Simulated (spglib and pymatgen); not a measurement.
CsCrCl3: one structure

Space group C2/m (No. 12); a = 12.6486 Å, b = 7.2553 Å, c = 6.2596 Å, α = 90.00°, β = 91.72°, γ = 90.00°

```csv
atom,site,symmetry,x,y,z
Cs,4i,m,0.3326,0.0000,0.2507
Cr,2a,2/m,0.0000,0.0000,0.0000
Cr,2c,2/m,0.5000,0.5000,0.5000
Cl,4i,m,0.1604,0.0000,0.7089
Cl,8j,1,0.0765,0.2327,0.2324
```

Task: List the strongest reflections for Mo Kα radiation (λ = 0.71073 Å).

Result: Simulated powder pattern, Mo Kα, λ = 0.71073 Å (kinematic, ideal powder, no thermal factors, no anomalous dispersion; the 30 strongest lines at most, above 1 %, up to 2θ = 45°):

| 2θ (°) | I/Imax (%) | hkl |
|---|---|---|
| 9.03 | 20 | (-2 0 1) |
| 9.12 | 48 | (-1 1 1) |
| 9.26 | 56 | (111) |
| 9.30 | 30 | (201) |
| 11.19 | 100 | (310) |
| 11.24 | 50 | (020) |
| 12.97 | 15 | (220) |
| 13.05 | 50 | (002) |
| 14.30 | 56 | (-4 0 1) |
| 14.39 | 19 | (-2 0 2) |
| 14.44 | 98 | (-2 2 1) |
| 14.49 | 29 | (-1 1 2) |
| 14.61 | 94 | (221) |
| 14.65 | 49 | (401) |
| 14.66 | 15 | (112) |
| 18.11 | 17 | (-4 0 2) |
| 18.30 | 39 | (-2 2 2) |
| 18.57 | 34 | (222) |
| 18.67 | 15 | (402) |
| 19.51 | 23 | (330) |
| 21.85 | 15 | (422) |
| 22.49 | 56 | (620) |
| 22.60 | 27 | (040) |
| 23.43 | 22 | (-2 2 3) |
| 23.76 | 20 | (223) |
| 25.79 | 15 | (-6 2 2) |
| 26.26 | 15 | (004) |
| 26.84 | 17 | (-4 4 1) |
| 27.03 | 15 | (441) |
| 34.38 | 15 | (-6 2 4)+(-7 3 3) |

Coordinates from mp-29616 of the Materials Project (computed, not measured). (spglib and pymatgen; tolerance 0.01 Å.)
